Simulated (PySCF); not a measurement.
SMILES [NH2][Zn][F] (H2FNZn), CAM-B3LYP/def2-SVP optimised geometry.

```
5

Zn    -0.27     0.11     0.00
F     -2.00     0.25     0.00
N      1.52     0.11     0.00
H      2.00    -0.25    -0.82
H      2.00    -0.25     0.82
```

Density from CAM-B3LYP/def2-TZVP (PySCF 2.14.0) at that geometry.

Minimum of the electron density along straight lines between bonded atoms, close to the bond critical point (lines longer than 1.1 times the sum of covalent radii, or with two minima, are not listed):

```json
[
 {"bond": "Zn1–F2", "length / Å": "1.733", "ρ at the minimum / e bohr⁻³": "0.139", "∇²ρ there / e bohr⁻⁵": "…", "position (fraction from the first atom)": "0.50"},
 {"bond": "Zn1–N3", "length / Å": "1.798", "ρ at the minimum / e bohr⁻³": "0.143", "∇²ρ there / e bohr⁻⁵": "…", "position (fraction from the first atom)": "0.49"},
 {"bond": "N3–H4", "length / Å": "1.017", "ρ at the minimum / e bohr⁻³": "0.329", "∇²ρ there / e bohr⁻⁵": "-1.54", "position (fraction from the first atom)": "0.73"},
 {"bond": "N3–H5", "length / Å": "1.017", "ρ at the minimum / e bohr⁻³": "0.329", "∇²ρ there / e bohr⁻⁵": "-1.54", "position (fraction from the first atom)": "0.73"}
]
```

Question: What belongs in the gaps?

Answer: 
- Zn1–F2, ∇²ρ there / e bohr⁻⁵: 0.88
- Zn1–N3, ∇²ρ there / e bohr⁻⁵: 0.53
